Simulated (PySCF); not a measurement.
C3H10N2Si, SMILES NC/C=N/C[SiH3].

The structure is a stationary point at B3LYP-D3(BJ)/def2-SVP. The structure was generated by enumeration; whether it is a known compound was not checked. The values are those of a single conformer.

Two levels are set side by side: PBE/def2-TZVP (PySCF) and PBE0/def2-TZVP (PySCF). Same geometry, gas phase. Differences are taken from unrounded values.

```
quantity                       PBE
---------------------------  -----
orbital gap (eV)              4.29
highest occupied level (eV)  -5.68
lowest empty level (eV)      -1.39
dipole moment (D)             1.21
mean polarisability (bohr³)   87.7
```

### Question
These are the PBE values. What does PBE0 give? (An estimate is asked for; the answer gives what the named calculation found.)

### Answer

```json
[
 {"quantity": "orbital gap (eV)", "PBE0": "6.85", "PBE minus PBE0": "-2.56"},
 {"quantity": "highest occupied level (eV)", "PBE0": "-7.18", "PBE minus PBE0": "1.50"},
 {"quantity": "lowest empty level (eV)", "PBE0": "-0.33", "PBE minus PBE0": "-1.06"},
 {"quantity": "dipole moment (D)", "PBE0": "1.22", "PBE minus PBE0": "-0.01"},
 {"quantity": "mean polarisability (bohr³)", "PBE0": "83.8", "PBE minus PBE0": "3.9"}
]
```

PBE's occupied levels lie high since its potential decays too fast outside the molecule; exact exchange lowers them and widens the gap. Loosely held outer electrons make PBE densities more polarisable. Differences between two approximate levels are no errors against the true value.

Rough cost on one machine, each run with all the roots and properties that it gave: PBE0 against PBE within a factor of 2.
